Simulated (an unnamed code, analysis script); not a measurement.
# MnPt: energy against the total moment

Aim: the energy of MnPt as its total moment is fixed at a series of values, and its answer to a field.

Program: the unnamed code. Level of theory: PBE, PAW set soft_1. Results are calculated unless marked as measured.

Most raw output is cut from this account.

## 1. Starting point

It takes space group P4/mmm (No. 123, tetragonal). Conventional cell: a = 2.830 Å, b = 2.830 Å, c = 3.660 Å, α = 90.00°, β = 90.00°, γ = 90.00°. Mn has 8 Pt at 2.71 Å and 4 Mn at 2.83 Å nearest. Nearest to Pt lie 8 Mn at 2.71 Å and 4 Pt at 2.83 Å. Farther neighbours are not listed.

Structure file:

```cif
data_structure
_symmetry_space_group_name_H-M 'P 1'
_symmetry_Int_Tables_number 1
_cell_length_a 2.8300
_cell_length_b 2.8300
_cell_length_c 3.6600
_cell_angle_alpha 90.000
_cell_angle_beta 90.000
_cell_angle_gamma 90.000
_cell_volume 29.31
loop_
_atom_site_label
_atom_site_type_symbol
_atom_site_fract_x
_atom_site_fract_y
_atom_site_fract_z
_atom_site_occupancy
Mn1 Mn 0.00000 0.00000 0.00000 1
Pt2 Pt 0.50000 0.50000 0.50000 1
```

## 2. Starting state

The work starts on two spin channels, which tell the size of the moments.

Input file input.yaml:

```yaml
crystal:
  lattice:
    - [2.83, 0.0, 0.0]
    - [0.0, 2.83, 0.0]
    - [0.0, 0.0, 3.66]
  atoms:
    - { symbol: Mn, position: [0.0, 0.0, 0.0], spin: 3.5 }
    - { symbol: Pt, position: [0.5, 0.5, 0.5] }
magnetization:
  spin_polarized: true
kpoints:
  mp_grid: { grid: [12, 12, 9] }
hamiltonian:
  xc: pbe
  pseudopotentials: { kind: paw, paw: { folder: soft_1 } }
scf:
  occupations: { method: fermi_dirac, width: 0.05 }
  max_iter: 120
  convergence: { dr2_threshold: 1.0e-08 }
  lower_state_search: "off"
output:
  write_density: true
  write_potential: true
  elf: true
  volumetric_format: npy
```

The run is started by

```sh
dft run input.yaml --threads 2 --pin off --max-ram 5120MiB --backend cpu --events-out ev --progress --plain --runs-dir out
```

It took 9.7 s on 2 threads of Arm Neoverse V1, shared host; peak memory 0.4 GiB.

Spin moment in the atom's sphere by atom:

```csv
atom,spin moment in the atom's sphere (μB)
Mn1,3.75
Pt2,0.39
```

Tables count atoms from 1; parts of the log count from 0.

The run ends ferromagnetic, with a net moment of 4.23 μB a cell. With one Mn atom carrying the moment, parallel order of its images is forced by the cell, not found.

Spin density in the ac plane at fractional y = 0.000, with atoms of Mn within 0.2 Å of it.

Ten even steps from '_' (0.0 e/Å³) to '@' (8.4 e/Å³):
```
##**--..________________..--**
----..____________________..--
....________________________..
______________________________
______________________________
______________________________
______________________________
______________________________
______________________________
______________________________
______________________________
______________________________
______________________________
______________________________
______________________________
....________________________..
----..____________________..--
##**--..________________..--**
@@##--..________________..--##
```
Columns run along a (2.8 Å), rows up along c (3.7 Å). Atoms in or near the plane, at fractional coordinates: Mn at (0.00, 0.00).

Valence density in the ac plane at fractional y = 0.000, with atoms of Mn within 0.2 Å of it. It is the smooth field of the valence electrons, not physical close to the nuclei.

Ten steps, logarithmic in the rise over the least value, from '0' (0 e/Å³) to '9' (31 e/Å³):
```
997531000013579
876421000012467
554210000001245
322100000000122
110000000000001
000000000000000
000000000000000
000000011000000
000000111100000
000000111100000
000000011000000
000000000000000
000000000000000
110000000000001
322100000000122
554210000001245
876421000012467
997531000013579
998531000013589
```
Columns run along a (2.8 Å), rows up along c (3.7 Å). Atoms in or near the plane, at fractional coordinates: Mn at (0.00, 0.00).

ELF in the ac plane at fractional y = 0.000, with atoms of Mn within 0.2 Å of it. It is the smooth field of the valence electrons, not physical close to the nuclei.

Ten even steps from '_' (0.11) to '@' (0.81):
```
@@%%##++::____....____::++##%%
####++--..____....____..--++##
++==--::____..::::..____::--==
::::..____..::----::..____..::
________..::--------::..______
______..::::--------::::..____
____....::::::----::::::....__
____....::::::::::::::::....__
__......::::::::::::::::......
__......::::::::::::::::......
____....::::::::::::::::....__
____....::::::----::::::....__
______..::::--------::::..____
________..::--------::..______
::::..____..::----::..____..::
++==--::____..::::..____::--==
####++--..____....____..--++##
@@%%##++::____....____::++##%%
@@@@##++::____________::++##@@
```
Columns run along a (2.8 Å), rows up along c (3.7 Å). Atoms in or near the plane, at fractional coordinates: Mn at (0.00, 0.00).

## 3. The same state on a denser mesh

Levels at the Fermi energy are partly filled, so moments and energy differences can hang on the k-mesh, and the state is solved again on a denser one.

input.yaml, the sections that differ from step 2:

```yaml
crystal:
  lattice:
    - [2.83, 0.0, 0.0]
    - [0.0, 2.83, 0.0]
    - [0.0, 0.0, 3.66]
  atoms:
    - { symbol: Mn, position: [0.0, 0.0, 0.0], spin: 3.75 }
    - { symbol: Pt, position: [0.5, 0.5, 0.5] }
kpoints:
  mp_grid: { grid: [14, 14, 11] }
basis:
  ecutwfc: 420.0
checkpoint:
  read: start
  write: ck
  compress: false
  write_wavefunctions: false
  write_every: 100000
# magnetization, hamiltonian, scf: as in step 2
# output: removed
```

Run time: 7.3 s. Hardware: 2 threads; peak memory 0.45 GiB; 14 s of CPU time.

Spin moment in the atom's sphere by atom:

```csv
atom,spin moment in the atom's sphere (μB)
Mn1,3.73
Pt2,0.37
```

The run ends ferromagnetic, with a net moment of 4.17 μB a cell, against 4.23 μB on the first mesh.

## 4. Without spin

The state without spin is the zero of E(M).

input.yaml, the sections that differ from step 3:

```yaml
crystal:
  lattice:
    - [2.83, 0.0, 0.0]
    - [0.0, 2.83, 0.0]
    - [0.0, 0.0, 3.66]
  atoms:
    - { symbol: Mn, position: [0.0, 0.0, 0.0] }
    - { symbol: Pt, position: [0.5, 0.5, 0.5] }
scf:
  occupations: { method: fermi_dirac, width: 0.05 }
  max_iter: 120
  convergence: { dr2_threshold: 1.0e-08 }
# kpoints, hamiltonian, basis: as in step 3
# magnetization: removed
# checkpoint: removed
```

The run is started by

```sh
dft run input.yaml --threads 1 --pin off --max-ram 2560MiB --backend cpu --events-out ev --progress --plain --runs-dir out
```

Wall time 8.1 s (1 thread); peak memory 0.37 GiB.

The free collinear run lies 916 meV below it.

## 5. Without spin, levels printed

input.yaml: that of step 4 with these lines changed.

```diff
@@ -19 +19,3 @@
   ecutwfc: 420.0
+output:
+  eigenvalues: true
```

Wall time 9.8 s (1 thread); peak memory 0.37 GiB.

## 6. Total moment fixed at 0.556 μB

Two Fermi levels, one a spin, hold the total moment exactly, which reaches states that a free run would leave.

input.yaml, the sections that differ from step 5:

```yaml
crystal:
  lattice:
    - [2.83, 0.0, 0.0]
    - [0.0, 2.83, 0.0]
    - [0.0, 0.0, 3.66]
  atoms:
    - { symbol: Mn, position: [0.0, 0.0, 0.0], spin: 0.556 }
    - { symbol: Pt, position: [0.5, 0.5, 0.5] }
magnetization:
  spin_polarized: true
  initial_magnetization: 0.556
  spin_locking: { lock_magnetization: hard }
scf:
  occupations: { method: fermi_dirac, width: 0.05 }
  max_iter: 120
  convergence: { dr2_threshold: 1.0e-08 }
  lower_state_search: "off"
# kpoints, hamiltonian, basis: as in step 5
# output: removed
```

It took 23 s on 1 thread; peak memory 0.43 GiB.

The energy is -95.8 meV from the state without spin, and the largest site carries 0.724 μB, while atom no. 2 (Pt) stands against the total with -0.16 μB.

## 7. Total moment fixed at 1.111 μB

input.yaml, the sections that differ from step 6:

```yaml
crystal:
  lattice:
    - [2.83, 0.0, 0.0]
    - [0.0, 2.83, 0.0]
    - [0.0, 0.0, 3.66]
  atoms:
    - { symbol: Mn, position: [0.0, 0.0, 0.0], spin: 1.111 }
    - { symbol: Pt, position: [0.5, 0.5, 0.5] }
magnetization:
  spin_polarized: true
  initial_magnetization: 1.111
  spin_locking: { lock_magnetization: hard }
# kpoints, hamiltonian, scf, basis: as in step 6
```

Wall time 21 s (1 thread); peak memory 0.42 GiB.

The energy is -219 meV from the state without spin, and the largest site carries 1.25 μB, while atom no. 2 (Pt) stands against the total with -0.12 μB.

## 8. Total moment fixed at 2.778 μB

input.yaml, the sections that differ from step 7:

```yaml
crystal:
  lattice:
    - [2.83, 0.0, 0.0]
    - [0.0, 2.83, 0.0]
    - [0.0, 0.0, 3.66]
  atoms:
    - { symbol: Mn, position: [0.0, 0.0, 0.0], spin: 2.778 }
    - { symbol: Pt, position: [0.5, 0.5, 0.5] }
magnetization:
  spin_polarized: true
  initial_magnetization: 2.778
  spin_locking: { lock_magnetization: hard }
# kpoints, hamiltonian, scf, basis: as in step 7
```

Wall time 18 s (1 thread); peak memory 0.42 GiB.

The energy is -612 meV from the state without spin, and the largest site carries 2.72 μB.

## 9. Total moment fixed at 5 μB

input.yaml, the sections that differ from step 8:

```yaml
crystal:
  lattice:
    - [2.83, 0.0, 0.0]
    - [0.0, 2.83, 0.0]
    - [0.0, 0.0, 3.66]
  atoms:
    - { symbol: Mn, position: [0.0, 0.0, 0.0], spin: 5.0 }
    - { symbol: Pt, position: [0.5, 0.5, 0.5] }
magnetization:
  spin_polarized: true
  initial_magnetization: 5.0
  spin_locking: { lock_magnetization: hard }
# kpoints, hamiltonian, scf, basis: as in step 8
```

Elapsed: 20 s, on 1 thread; peak memory 0.44 GiB.

The energy is -578 meV from the state without spin, and the largest site carries 4.11 μB.

5 more runs differ from these in the same keys alone and are tabled below.

## 10. No field, tight threshold

A field gives a second route to the same curve. A thousand tesla shift each spin by 58 meV, and the threshold is tightened so that small induced moments are resolved.

input.yaml, the sections that differ from step 9:

```yaml
crystal:
  lattice:
    - [2.83, 0.0, 0.0]
    - [0.0, 2.83, 0.0]
    - [0.0, 0.0, 3.66]
  atoms:
    - { symbol: Mn, position: [0.0, 0.0, 0.0], spin: 3.73 }
    - { symbol: Pt, position: [0.5, 0.5, 0.5] }
magnetization:
  spin_polarized: true
scf:
  occupations: { method: fermi_dirac, width: 0.05 }
  max_iter: 120
  convergence: { dr2_threshold: 1.0e-10 }
  lower_state_search: "off"
# kpoints, hamiltonian, basis: as in step 9
```

It took 19 s on 1 thread; peak memory 0.44 GiB.

The net moment is 4.17 μB a cell.

## 11. Field of 1500 T

input.yaml: that of step 10 with these lines changed.

```diff
@@ -10,2 +10,3 @@
   spin_polarized: true
+  magnetic_field: 1500.0
 kpoints:
```

Wall time 20 s (1 thread); peak memory 0.44 GiB.

The net moment is 4.29 μB a cell.

The other 2 runs of this kind were made alike; their results stand in the table below.

## 12. Other settings

A test of how the program answers to a changed input.

input.yaml, the sections that differ from step 11:

```yaml
crystal:
  lattice:
    - [2.83, 0.0, 0.0]
    - [0.0, 2.83, 0.0]
    - [0.0, 0.0, 3.66]
  atoms:
    - { symbol: Mn, position: [0.0, 0.0, 0.0], spin: 2.778 }
    - { symbol: Pt, position: [0.5, 0.5, 0.5] }
magnetization:
  spin_polarized: true
  initial_magnetization: 2.778
  spin_locking: { lock_magnetization: hard }
  spin_spiral: { q: [0.25, 0, 0] }
scf:
  occupations: { method: fermi_dirac, width: 0.05 }
  max_iter: 100
  convergence: { dr2_threshold: 1.0e-08 }
  lower_state_search: "off"
# kpoints, hamiltonian, basis: as in step 11
```

The run is started by

```sh
dft run input.yaml --threads 2 --pin off --max-ram 5120MiB --backend cpu --events-out ev --progress --plain --runs-dir out
```

The job ended after 0.03 s (2 threads; peak memory 0.031 GiB).

The run ended with an error.

The program's message: “Error: inconsistent input (magnetization.spin_spiral, magnetization.noncollinear): requires noncollinear: true — a spiral's moments turn, which one axis of spin cannot hold; set noncollinear: true in …”

The change that led to it: magnetization = {"spin_spiral": {"q": [0.25, 0, 0]}}.

## 13. Side runs that gave no result

| changed | outcome |
| --- | --- |
| scf.occupations | refused or stopped by the program |

## 14. Analysis

The energy less the state without spin by total moment:

```csv
total moment (μB/cell),energy less the state without spin (meV/cell)
0.00,0
0.56,-95.8
1.11,-219
1.67,-347
2.22,-473
2.78,-612
3.33,-769
3.89,-893
4.44,-889
5.00,-578
```

The field that holds a moment is half the difference of the two Fermi levels over μB.

Field that holds the moment against total moment:

```csv
total moment (μB/cell),field that holds the moment (T)
0.56,-3518
1.11,-3954
1.67,-3996
2.22,-3881
2.78,-4831
3.33,-4699
3.89,-2540
4.44,3618
5.00,16412
```

Site moments:

```csv
total (μB),Mn no. 1 (μB),Pt no. 2 (μB)
0.556,0.7243,-0.1632
1.111,1.249,-0.1244
1.667,1.727,-0.0421
2.222,2.19,0.0493
2.778,2.718,0.0663
3.333,3.167,0.153
3.889,3.552,0.29
4.444,3.87,0.4487
5,4.111,0.6044
```

Total moment against field:

```csv
field (T),total moment (μB/cell)
0,4.17
300,4.19
600,4.22
1500,4.30
```

The curve is far from quadratic already at the first moment, so no Stoner or Landau analysis is made.

## 15. Summary of results

| Item | Value |
| --- | --- |
| state of the free run | ferromagnetic |
| net moment of the free run | 4.17 μB |
| energy of the free run from the state without spin | -916 meV a cell |
| lowest of the fixed moments tried | M = 3.889 μB, -893 meV |
| dM/dB between 0 and 300 T | 0.0861 μB a cell per 1000 T |

At this level the system is magnetic: the free run keeps 3.73 μB on the largest site. No other order was typed. The free run, at 4.17 μB, lies 916 meV under the state without spin and so below every fixed moment tried: the minimum falls between two of them. Among the fixed moments, E(M) falls 893 meV below the state without spin and is lowest near 3.889 μB on this grid. The field acts on spins alone. The 13 fixed-moment and field runs took 4.1 min of wall time, added up. Energies are free energies at a smearing of 0.05 eV, and with partly filled levels differences shift, at times strongly, as the smearing goes to zero. In doubt: the program's search for lower states was switched off, so a lower magnetic state than those reached may exist.

[Logs and program files are shortened in this print: banners, set-up blocks, solver, clock and traceback lines can be left out without a mark of their own.]

[Logs are printed without paths, hosts, clocks, repeated set-up lines and the standing remarks that a program may print on its own settings, such as how far it seeks lower states.]

[Hosts, paths, dates, database ids (printed as entryN), source tags and the programs' standing remarks are cut or masked in the printed files.]
